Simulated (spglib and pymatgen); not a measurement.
NiTe$_{2}$: cubic, a = 6.3843 Å, b = 6.3843 Å, c = 6.3843 Å, α = 90.00°, β = 90.00°, γ = 90.00°.

Give the spacings of the planes (1 -2 1) and (2 -2 1) and the angle between them.

d(1 -2 1) = 2.606 Å, d(2 -2 1) = 2.128 Å, angle between normals 17.7°; both lie in the zone [012].

Give the spacings of the planes (-2 0 3) and (1 1 -1) and the angle between them.

d(-2 0 3) = 1.771 Å, d(1 1 -1) = 3.686 Å, angle between normals 143.2°; both lie in the zone [-3 1 -2].

Compute d for (3 -1 0) and (-1 0 1) and their interplanar angle.

d(3 -1 0) = 2.019 Å, d(-1 0 1) = 4.514 Å, angle between normals 132.1°; both lie in the zone [-1 -3 -1].

Structure: Materials Project mp-1102324, relaxed with DFT. (spglib and pymatgen; tolerance 0.01 Å.)
